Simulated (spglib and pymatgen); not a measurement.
# LaAs2 structure problem

LaAs₂: monoclinic, a = 4.2601 Å, b = 6.9821 Å, c = 10.7274 Å, α = 90.00°, β = 106.65°, γ = 90.00°.

**Question.** Give the spacings of the planes (3 3 -1) and (-1 1 1) and the angle between them.

**Answer.** d(3 3 -1) = 1.201 Å, d(-1 1 1) = 3.619 Å, angle between normals 116.0°; both lie in the zone [2 -1 3].

**Question.** Compute d for (1 -2 2) and (332) and their interplanar angle.

**Answer.** d(1 -2 2) = 2.196 Å, d(332) = 1.088 Å, angle between normals 69.1°; both lie in the zone [-10 4 9].

**Question.** Give the spacings of the planes (212) and (-1 2 0) and the angle between them.

**Answer.** d(212) = 1.683 Å, d(-1 2 0) = 2.653 Å, angle between normals 114.4°; both lie in the zone [-4 -2 5].

Coordinates from mp-1102055 of the Materials Project (computed, not measured). (spglib and pymatgen; tolerance 0.01 Å.)
